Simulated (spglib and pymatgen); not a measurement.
Space group I4/mmm (No. 139); a = b = 4.0447 Å, c = 13.7717 Å, α = β = γ = 90.00°

```csv
atom,site,symmetry,x,y,z
Rb,4e,4mm,0.0000,0.0000,0.3508
Mg,2a,4/mmm,0.0000,0.0000,0.0000
F,4c,mmm.,0.0000,0.5000,0.0000
F,4e,4mm,0.0000,0.0000,0.1450
```

List all atoms of the conventional cell.

14 atoms, in fractional coordinates:

```csv
atom,x,y,z
Rb,0.0000,0.0000,0.3508
Rb,0.0000,0.0000,0.6492
Rb,0.5000,0.5000,0.1492
Rb,0.5000,0.5000,0.8508
Mg,0.0000,0.0000,0.0000
Mg,0.5000,0.5000,0.5000
F,0.0000,0.5000,0.0000
F,0.0000,0.5000,0.5000
F,0.5000,0.0000,0.0000
F,0.5000,0.0000,0.5000
F,0.0000,0.0000,0.1450
F,0.0000,0.0000,0.8550
F,0.5000,0.5000,0.3550
F,0.5000,0.5000,0.6450
```

Coordinates from mp-8861 of the Materials Project (computed, not measured). Analysis: spglib and pymatgen, 0.01 Å.
